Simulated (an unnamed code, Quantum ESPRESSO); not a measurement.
# Mode couplings of ZrZn in the Bh ordering in a second program

What λ does ph.x give for ZrZn in the Bh ordering, and how does it hang on the broadening? The first relaxation steps of the session are not shown, so no cell shown is the starting entry, unless a step says so.

Program: the unnamed code and Quantum ESPRESSO 7.5. Level of theory: DFT LDA, scalar-relativistic, plane waves, PAW, in the first sound run; inputs show where later runs differ. Results are calculated unless marked as measured.

The structure was built from a prototype and need not be the compound's stable phase.

## (1) The cell after earlier relaxation steps

The structure is hexagonal, space group P-6m2 (No. 187). Conventional cell: a = 2.886 Å, b = 2.886 Å, c = 4.875 Å, α = 90.00°, β = 90.00°, γ = 120.00°. Zn has 6 Zn at 2.89 Å and 6 Zr at 2.95 Å nearest. Nearest to Zr lie 6 Zr at 2.89 Å and 6 Zn at 2.95 Å. Farther neighbours are not listed.

## (2) Tight relaxation

Residual forces and stress shift phonon frequencies, so the cell is relaxed again, with tight thresholds and the mesh and smearing of this input. Earlier relaxation steps are not shown.

input.yaml

```yaml
crystal:
  lattice:
    - [2.8858165968, 0.0, 0.0]
    - [-1.4429082984, 2.4991904835, 0.0]
    - [0.0, 0.0, 4.8745124026]
  atoms:
    - { symbol: Zn, position: [0.3333333333, 0.6666666667, 0.25] }
    - { symbol: Zr, position: [0.6666666667, 0.3333333333, 0.75] }
kpoints:
  mp_grid: { grid: [12, 12, 6] }
hamiltonian:
  xc: lda
scf:
  occupations: { method: methfessel_paxton, width: 0.2 }
output:
  forces: true
  stress: true
  eigenvalues: true
relax:
  adjacent_minimum: "off"
  f_tol: 0.001
  max_steps: 60
  cell: { stress_tol: 0.01 }
```

Started as:

```bash
dft run input.yaml --threads 4 --pin off --max-ram 8192MiB --backend cpu --events-out ev --progress --plain --runs-dir out
```

Numbers of over 12 decimals in the logs are rounded to 6 here.

What it wrote:

```text
[the first part of the log is left out]
  E_xc         = -298.241219
  E_vxc        = -246.979643  (∫ρ·V_xc dr)
  E_paw        = -4601.686734  (= ΣΔE_a)
  E_vpaw       = -475.115036  (= ΣTr[D̂ρ^β])
  E_aug_tail   = -0.000339  (compensation charges beyond the density's cutoff)
  E_ewald      = -2303.328161
  E_core_change = 1.927542  (= ΣΔE_core)
  E_smearing   = 0.004398  (= −TS)
  E_closure    = 0.000000  (closes the sum)
  Σ components = -7323.820265   (vs F -7323.820265, Δ=0.00e0)
--- Forces (eV/Å), atoms counted from 1 ---
  atom   1  Zn     0.00000000     0.00000000     0.00000000
  atom   2  Zr     0.00000000    -0.00000000    -0.00000000
  max |Σ_I F_I| component: 9.25e-17 eV/Å
--- Stress (GPa, compression-positive) ---
       -0.001393       0.000000      -0.000000
        0.000000      -0.001393      -0.000000
       -0.000000      -0.000000      -0.009042
  P = ⅓ Tr σ = -0.0039 GPa (-0.039 kbar)
--- Band table (eV; the first three rows and the last of 76) ---
  k-point 0: bands = ["-34.7204", "-12.8921", "-11.8385", "-11.8385", "5.3212", "6.3039", "6.4798", "6.4798", "6.7524", "6.7524", "10.9593", "13.0844", "15.0699", "15.0699", "18.5098", "18.5098"]
  k-point 1: bands = ["-34.7203", "-12.8969", "-11.8385", "-11.8385", "5.4857", "6.3744", "6.4783", "6.4783", "6.7525", "6.7525", "10.5738", "12.8749", "15.0850", "15.0850", "18.4860", "18.4860"]
  k-point 2: bands = ["-34.7201", "-12.9064", "-11.8384", "-11.8384", "5.7801", "6.4753", "6.4753", "6.6994", "6.7528", "6.7528", "9.6020", "12.6349", "15.1158", "15.1158", "18.4380", "18.4380"]
  k-point 75: bands = ["-34.3611", "-13.1504", "-13.1463", "-12.5219", "6.3922", "6.4516", "6.5225", "6.5258", "6.5558", "11.6234", "12.1569", "13.6147", "14.2251", "15.2079", "16.3805", "18.8960"]
--- Relaxed structure (3 steps of the walk, 3 accepted, 1 SCFs on fresh bases) ---
  F+E_penalty+E_count = -7323.82026484 eV   max|allowed force component| = 1.018e-16 eV/Å   (the final SCF, on the basis selected at the relaxed cell)
  cell:  # Å, volume = 35.1372 Å³
    - [2.884686, -1.2555981057073045e-19, 0]
    - [-1.442343, 2.498211, 0]
    - [0, 0, 4.875730]
  atoms:
    - { symbol: Zn, position: [0.333333, 0.666667, 0.250000] }
    - { symbol: Zr, position: [0.666667, 0.333333, 0.750000] }
```

It took 5 s on 4 threads of Arm Neoverse V2, shared host; peak memory 0.38 GiB; 18 s of CPU time.

Little changed from the start: no atom moved by 0.005 Å and no cell edge by 0.1 %.

This step gave:

```yaml
pressure: -0.003942 GPa
volume_per_atom: 17.57 Å³
metallic_on_mesh: yes
gap_on_the_k_mesh: 0 eV
```

The largest force is now zero by symmetry and the largest stress component 0.0090 GPa.

## (3) Ground state with pw.x

ph.x needs a tightly converged ground state on the same k mesh; the cell is that of the step before.

This step: DFT LDA, scalar-relativistic, plane waves, GBRV ultrasoft pseudopotentials (Quantum ESPRESSO 7.5).

pw.in

```
&control
   calculation = 'scf'
   prefix = 'x'
   outdir = './tmp'
   pseudo_dir = './pseudo'
   tprnfor = .true.
   tstress = .true.
/
&system
   ibrav = 4
   celldm(1) = 5.45126584
   celldm(3) = 1.69021205
   nat = 2
   ntyp = 2
   ecutwfc = 52.0
   ecutrho = 416.0
   occupations = 'smearing'
   smearing = 'gaussian'
   degauss = 0.01469973
   nbnd = 26
/
&electrons
   conv_thr = 1.0d-11
   mixing_beta = 0.5
/
ATOMIC_SPECIES
 Zn     65.3800  Zn.upf
 Zr     91.2240  Zr.upf
ATOMIC_POSITIONS crystal
 Zn     0.333333333   0.666666667   0.250000000
 Zr     0.666666667   0.333333333   0.750000000
K_POINTS automatic
 8 8 4 0 0 0
```

Started as:

```bash
OMP_NUM_THREADS=1 mpirun -n 4 pw.x -nk 4 -in pw.in > pw.x.log
```

What it wrote:

```text
Program PWSCF v.7.5

     This program is part of the open-source Quantum ESPRESSO suite
     for quantum simulation of materials; please cite
         "P. Giannozzi et al., J. Phys.:Condens. Matter 21 395502 (2009);
         "P. Giannozzi et al., J. Phys.:Condens. Matter 29 465901 (2017);
         "P. Giannozzi et al., J. Chem. Phys. 152 154105 (2020);
     in publications or presentations arising from this work. More details at

     G-vector sticks info
     --------------------
     sticks:   dense  smooth     PW     G-vecs:    dense   smooth      PW
     Sum         847     433    127                34061    12079    2033

     Using Slab Decomposition

     bravais-lattice index     =            4
     lattice parameter (alat)  =       5.4513  a.u.
     unit-cell volume          =     237.1177 (a.u.)^3
     number of atoms/cell      =            2
     number of atomic types    =            2
     number of electrons       =        32.00
     number of Kohn-Sham states=           26
     kinetic-energy cutoff     =      52.0000  Ry
     charge density cutoff     =     416.0000  Ry
     scf convergence threshold =      1.0E-11
     mixing beta               =       0.5000
     number of iterations used =            8  plain     mixing
     Exchange-correlation= SLA  PZ   NOGX NOGC
                           (   1   1   0   0   0   0   0)

     celldm(1)=   5.451266  celldm(2)=   0.000000  celldm(3)=   1.690212
     celldm(4)=   0.000000  celldm(5)=   0.000000  celldm(6)=   0.000000

     crystal axes: (cart. coord. in units of alat)
               a(1) = (   1.000000   0.000000   0.000000 )
               a(2) = (  -0.500000   0.866025   0.000000 )
               a(3) = (   0.000000   0.000000   1.690212 )

     reciprocal axes: (cart. coord. in units 2 pi/alat)
               b(1) = (  1.000000  0.577350 -0.000000 )
               b(2) = (  0.000000  1.154701  0.000000 )
               b(3) = (  0.000000 -0.000000  0.591642 )

     PseudoPot. # 1 for Zn read from file:
     ./pseudo/Zn.upf
     Pseudo is Ultrasoft, Zval = 20.0
     Using radial grid of  943 points,  6 beta functions with:
                l(1) =   0
                l(2) =   0
                l(3) =   1
                l(4) =   1
                l(5) =   2
                l(6) =   2
     Q(r) pseudized with  8 coefficients,  rinner =    1.100   1.100   1.100
                                                       1.100   1.100

     PseudoPot. # 2 for Zr read from file:
     ./pseudo/Zr.upf
     Pseudo is Ultrasoft + core correction, Zval = 12.0
     Using radial grid of  887 points,  6 beta functions with:
                l(1) =   0
                l(2) =   0
                l(3) =   1
                l(4) =   1
                l(5) =   2
                l(6) =   2
     Q(r) pseudized with  6 coefficients,  rinner =    1.200   1.200   1.200
                                                       1.200   1.200

     atomic species   valence    mass     pseudopotential
     Zn               20.00    65.38000     Zn( 1.00)
     Zr               12.00    91.22400     Zr( 1.00)

     12 Sym. Ops. (no inversion) found ( 6 have fractional translation)

   Cartesian axes

     site n.     atom                  positions (alat units)
         1        Zn     tau(   1) = (  -0.0000000   0.5773503   0.4225530  )
         2        Zr     tau(   2) = (   0.5000000   0.2886751   1.2676590  )

     number of k points=    30  Gaussian smearing, width (Ry)=  0.0147
                       cart. coord. in units 2pi/alat
        k(    1) = (   0.0000000   0.0000000   0.0000000), wk =   0.0078125
        k(    2) = (   0.0000000   0.0000000   0.1479104), wk =   0.0156250
        k(    3) = (   0.0000000   0.0000000  -0.2958209), wk =   0.0078125
        k(    4) = (   0.0000000   0.1443376   0.0000000), wk =   0.0468750
        k(    5) = (   0.0000000   0.1443376   0.1479104), wk =   0.0937500
        k(    6) = (   0.0000000   0.1443376  -0.2958209), wk =   0.0468750
        k(    7) = (   0.0000000   0.2886751   0.0000000), wk =   0.0468750
        k(    8) = (   0.0000000   0.2886751   0.1479104), wk =   0.0937500
        k(    9) = (   0.0000000   0.2886751  -0.2958209), wk =   0.0468750
        k(   10) = (   0.0000000   0.4330127   0.0000000), wk =   0.0468750
        k(   11) = (   0.0000000   0.4330127   0.1479104), wk =   0.0937500
        k(   12) = (   0.0000000   0.4330127  -0.2958209), wk =   0.0468750
        k(   13) = (   0.0000000  -0.5773503   0.0000000), wk =   0.0234375
        k(   14) = (   0.0000000  -0.5773503   0.1479104), wk =   0.0468750
        k(   15) = (   0.0000000  -0.5773503  -0.2958209), wk =   0.0234375
        k(   16) = (   0.1250000   0.2165064   0.0000000), wk =   0.0468750
[...]
k(   23) = (   0.1250000   0.5051815   0.1479104), wk =   0.1875000
        k(   24) = (   0.1250000   0.5051815  -0.2958209), wk =   0.0937500
        k(   25) = (   0.2500000   0.4330127   0.0000000), wk =   0.0468750
        k(   26) = (   0.2500000   0.4330127   0.1479104), wk =   0.0937500
        k(   27) = (   0.2500000   0.4330127  -0.2958209), wk =   0.0468750
        k(   28) = (   0.2500000   0.5773503   0.0000000), wk =   0.0468750
        k(   29) = (   0.2500000   0.5773503   0.1479104), wk =   0.0937500
        k(   30) = (   0.2500000   0.5773503  -0.2958209), wk =   0.0468750

     Dense  grid:    34061 G-vectors     FFT dimensions: (  36,  36,  60)

     Smooth grid:    12079 G-vectors     FFT dimensions: (  25,  25,  48)

     Check: negative core charge=   -0.000001

     Initial potential from superposition of free atoms

     starting charge      31.9981, renormalised to      32.0000

     negative rho (up, down):  5.890E-02 0.000E+00
     Starting wfcs are   26 randomized atomic wfcs

     Self-consistent Calculation

     iteration #  1     ecut=    52.00 Ry     beta= 0.50
     Davidson diagonalization with overlap
     ethr =  1.00E-02,  avg # of iterations =  4.8

     negative rho (up, down):  5.870E-02 0.000E+00

     total energy              =    -560.31333518 Ry
     estimated scf accuracy    <       0.45987891 Ry

     iteration #  2     ecut=    52.00 Ry     beta= 0.50
     Davidson diagonalization with overlap
     ethr =  1.44E-03,  avg # of iterations =  2.6

     negative rho (up, down):  5.880E-02 0.000E+00

     total energy              =    -560.43297684 Ry
     estimated scf accuracy    <       0.75242283 Ry

     iteration #  3     ecut=    52.00 Ry     beta= 0.50
     Davidson diagonalization with overlap
[...]
iteration #  7     ecut=    52.00 Ry     beta= 0.50
     Davidson diagonalization with overlap
     ethr =  5.16E-08,  avg # of iterations =  2.0

     negative rho (up, down):  5.922E-02 0.000E+00

     total energy              =    -560.54596786 Ry
     estimated scf accuracy    <       0.00000011 Ry

     iteration #  8     ecut=    52.00 Ry     beta= 0.50
     Davidson diagonalization with overlap
     ethr =  3.51E-10,  avg # of iterations =  2.1

     negative rho (up, down):  5.922E-02 0.000E+00

     total energy              =    -560.54596790 Ry
     estimated scf accuracy    <       0.00000008 Ry

     iteration #  9     ecut=    52.00 Ry     beta= 0.50
     Davidson diagonalization with overlap
     ethr =  2.41E-10,  avg # of iterations =  2.0

     negative rho (up, down):  5.922E-02 0.000E+00

     total energy              =    -560.54596792 Ry
     estimated scf accuracy    <          2.0E-09 Ry

     iteration # 10     ecut=    52.00 Ry     beta= 0.50
     Davidson diagonalization with overlap
     ethr =  6.35E-12,  avg # of iterations =  2.0

     negative rho (up, down):  5.922E-02 0.000E+00

     total energy              =    -560.54596792 Ry
     estimated scf accuracy    <          2.6E-11 Ry

     iteration # 11     ecut=    52.00 Ry     beta= 0.50
     Davidson diagonalization with overlap
     ethr =  1.00E-13,  avg # of iterations =  2.4

     negative rho (up, down):  5.922E-02 0.000E+00

     total energy              =    -560.54596792 Ry
     estimated scf accuracy    <          1.2E-11 Ry

     iteration # 12     ecut=    52.00 Ry     beta= 0.50
     Davidson diagonalization with overlap
     ethr =  1.00E-13,  avg # of iterations =  2.0

     negative rho (up, down):  5.922E-02 0.000E+00

     End of self-consistent calculation

          k = 0.0000 0.0000 0.0000 (  1521 PWs)   bands (ev):

  -110.4628 -65.0750 -65.0750 -65.0590 -33.5417 -11.7202 -10.6603 -10.6603
     6.4838   7.4850   7.6692   7.6692   7.9393   7.9393  12.1382  14.2482
    16.2537  16.2537  19.6909  19.6909  20.9418  26.8941  29.5180  29.9346
    29.9346  32.8699

          k = 0.0000 0.0000 0.1479 (  1515 PWs)   bands (ev):

  -110.4627 -65.0750 -65.0750 -65.0590 -33.5415 -11.7299 -10.6602 -10.6602
     6.8094   7.6661   7.6661   7.6700   7.9396   7.9396  11.2995  13.9046
    16.2843  16.2843  19.6430  19.6430  22.1598  26.8823  28.9399  29.5783
    29.5783  32.8358

          k = 0.0000 0.0000-0.2958 (  1498 PWs)   bands (ev):

  -110.4627 -65.0749 -65.0749 -65.0589 -33.5413 -11.7395 -10.6602 -10.6602
     7.0549   7.6632   7.6632   7.9397   7.9397   8.2651  10.0951  13.7370
    16.3158  16.3158  19.5946  19.5946  23.2950  26.8309  29.0909  29.2285
    29.2285  32.0924

          k = 0.0000 0.1443 0.0000 (  1505 PWs)   bands (ev):

  -110.4626 -65.0764 -65.0753 -65.0588 -33.4965 -11.6730 -10.9558 -10.7244
     6.8767   7.5686   7.6432   7.7381   7.8682   7.9237  12.7261  14.0531
    15.6415  16.8371  19.4727  19.7416  21.0207  26.4673  28.2243  28.4819
    30.1524  30.9912

          k = 0.0000 0.1443 0.1479 (  1504 PWs)   bands (ev):

  -110.4626 -65.0763 -65.0753 -65.0589 -33.4963 -11.6817 -10.9554 -10.7244
     7.1129   7.6338   7.7352   7.7382   7.9248   7.9265  11.8078  14.1205
    15.6752  16.8686  18.7935  19.3830  22.9451  26.6645  28.4084  28.5106
    28.8653  31.4067

          k = 0.0000 0.1443-0.2958 (  1498 PWs)   bands (ev):

  -110.4626 -65.0764 -65.0753 -65.0588 -33.4961 -11.6903 -10.9551 -10.7244
[...]
28.9010  30.3557

          k = 0.0000 0.2887 0.0000 (  1497 PWs)   bands (ev):

[...]
29.6224  32.2057

          k = 0.0000 0.2887 0.1479 (  1504 PWs)   bands (ev):

[...]
29.7366  31.9400

          k = 0.0000 0.2887-0.2958 (  1494 PWs)   bands (ev):

[...]
29.0496  30.0478

          k = 0.0000 0.4330 0.0000 (  1505 PWs)   bands (ev):

[...]
29.3149  30.5375

          k = 0.0000 0.4330 0.1479 (  1507 PWs)   bands (ev):

[...]
27.9652  31.3530

          k = 0.0000 0.4330-0.2958 (  1504 PWs)   bands (ev):

[...]
28.5618  30.5209

          k = 0.0000-0.5774 0.0000 (  1512 PWs)   bands (ev):

[...]
29.1430  29.2367

          k = 0.0000-0.5774 0.1479 (  1506 PWs)   bands (ev):

[...]
27.0712  29.7160

          k = 0.0000-0.5774-0.2958 (  1508 PWs)   bands (ev):

[...]
k = 0.1250 0.2165 0.0000 (  1501 PWs)   bands (ev):

[...]
k = 0.1250 0.2165 0.1479 (  1503 PWs)   bands (ev):

[...]
k = 0.1250 0.2165-0.2958 (  1498 PWs)   bands (ev):

[...]
k = 0.1250 0.3608 0.0000 (  1506 PWs)   bands (ev):

[...]
k = 0.1250 0.3608 0.1479 (  1503 PWs)   bands (ev):

[...]
k = 0.1250 0.3608-0.2958 (  1500 PWs)   bands (ev):

[...]
k = 0.1250 0.5052 0.0000 (  1502 PWs)   bands (ev):

[...]
k = 0.1250 0.5052 0.1479 (  1504 PWs)   bands (ev):

[...]
27.8923  30.4573

          k = 0.1250 0.5052-0.2958 (  1502 PWs)   bands (ev):

[...]
28.1361  28.1441

          k = 0.2500 0.4330 0.0000 (  1502 PWs)   bands (ev):

[...]
29.1011  29.5487

          k = 0.2500 0.4330 0.1479 (  1496 PWs)   bands (ev):

[...]
28.0129  30.7797

          k = 0.2500 0.4330-0.2958 (  1488 PWs)   bands (ev):

[...]
28.7447  30.6278

          k = 0.2500 0.5774 0.0000 (  1492 PWs)   bands (ev):

[...]
7.5285   7.5372   7.7053   7.8096   7.8395  13.2538  13.5795  14.0230
    14.6570  15.5484  18.2289  18.5307  21.7511  24.1632  26.6970  27.4039
    27.5718  28.8595

          k = 0.2500 0.5774 0.1479 (  1491 PWs)   bands (ev):

  -110.4619 -65.0832 -65.0806 -65.0578 -33.1898 -12.1877 -11.6964 -11.3556
     7.5151   7.5734   7.6839   7.7806   7.8469  12.6864  13.5259  14.4771
    15.2054  15.4639  18.7031  19.5395  19.9239  24.0584  24.7188  26.4429
    29.5730  29.9973

          k = 0.2500 0.5774-0.2958 (  1498 PWs)   bands (ev):

  -110.4619 -65.0832 -65.0806 -65.0579 -33.1897 -12.1868 -11.6960 -11.3578
     7.5275   7.5625   7.6977   7.7387   7.8549  12.3079  13.7725  14.1238
    15.8604  16.4093  17.4498  19.7475  21.3840  22.1112  24.5870  24.9141
    30.2589  31.2227

     the Fermi energy is    14.7624 ev

!    total energy              =    -560.54596792 Ry
     estimated scf accuracy    <          1.5E-13 Ry
     smearing contrib. (-TS)   =      -0.00161292 Ry
     internal energy E=F+TS    =    -560.54435500 Ry

     The total energy is F=E-TS. E is the sum of the following terms:
     one-electron contribution =    -414.46464408 Ry
     hartree contribution      =     220.88907626 Ry
     xc contribution           =     -59.34477923 Ry
     ewald contribution        =    -307.62400796 Ry

     convergence has been achieved in  12 iterations

     negative rho (up, down):  5.922E-02 0.000E+00

     Forces acting on atoms (cartesian axes, Ry/au):

     atom    1 type  1   force =    -0.00000000   -0.00000000    0.00000000
     atom    2 type  2   force =     0.00000000    0.00000000    0.00000000

     Total force =     0.000000     Total SCF correction =     0.000000

     Computing stress (Cartesian axis) and pressure

     negative rho (up, down):  5.922E-02 0.000E+00
          total   stress  (Ry/bohr**3)                   (kbar)     P=        1.86
   0.00002285  -0.00000000   0.00000000            3.36       -0.00        0.00
  -0.00000000   0.00002285   0.00000000           -0.00        3.36        0.00
   0.00000000   0.00000000  -0.00000780            0.00        0.00       -1.15

     Writing all to output data dir ./tmp/x.save/ :
     XML data file, charge density, pseudopotentials, collected wavefunctions

   JOB DONE.
```

This step gave:

```
pressure : 0.1857 GPa
```

With these potentials, mesh and smearing the cell is at 0.19 GPa.

[end of part 1 of 5]

[Logs are printed without paths, hosts, clocks, repeated set-up lines and the standing remarks that a program may print on its own settings, such as how far it seeks lower states.]

[Hosts, paths, dates, database ids (printed as entryN), source tags and the programs' standing remarks are cut or masked in the printed files.]
